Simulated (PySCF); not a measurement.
Gas-phase reaction: 2 TaCl5 + N2H2 ⇌ 2 TaCl3NH + 4 Cl

Energies from PySCF (xtb for GFN2), thermal terms from the rigid-rotor harmonic-oscillator model, ideal gas at 1 bar. † marks an energy on the PBE0/def2-TZVP geometry and frequencies; other levels use their own. MP2 freezes the core. Open shells (unrestricted): Cl (multiplicity 2, electronic degeneracy 6); the rest are closed-shell singlets. GFN2 has no spin-polarisation term. Spin-orbit splitting is ignored; it lowers the true energy and changes the entropy of Cl. Ta: scalar-relativistic def2 core potential, no spin-orbit coupling. TaCl3NH: computed as isolated molecules; such fragments, hydroxides, amides, oligomers or adducts are transient or little studied in the gas. MP2 isn't extrapolated to the basis-set limit; its ΔH°(298 K) is 717.2 kJ in def2-SVP and 808.3 kJ in def2-TZVPP. The harmonic model lacks anharmonicity and excited electronic states, which grow with temperature; levels with a mode under 35 cm⁻¹ are left out. Soft modes under 120 cm⁻¹ make the harmonic entropy rough for TaCl5, TaCl3NH.

ΔH° and ΔS° at 298 K: GFN2-xTB 1084 kJ, 366 J/K; HF/def2-TZVP† 495 kJ, 378 J/K; M06-2X/def2-TZVP† 824 kJ, 378 J/K; MP2/def2-SVP† 717 kJ, 378 J/K.

**Question.** With the heat capacities included, give log10 K (1 bar) at 800, 1000, 1400, 2000, 2500 K from GFN2-xTB, HF/def2-TZVP†, M06-2X/def2-TZVP†, MP2/def2-SVP†.

**Answer.** 
| T (K) | GFN2-xTB | HF/def2-TZVP† | M06-2X/def2-TZVP† | MP2/def2-SVP† |
|---|---|---|---|---|
| 800 | -51.5 | -12.3 | -33.8 | -26.8 |
| 1000 | -37.3 | -5.8 | -23.0 | -17.4 |
| 1400 | -21.0 | 1.7 | -10.6 | -6.6 |
| 2000 | -8.8 | 7.4 | -1.2 | 1.6 |
| 2500 | -3.1 | 10.0 | 3.1 | 5.4 |
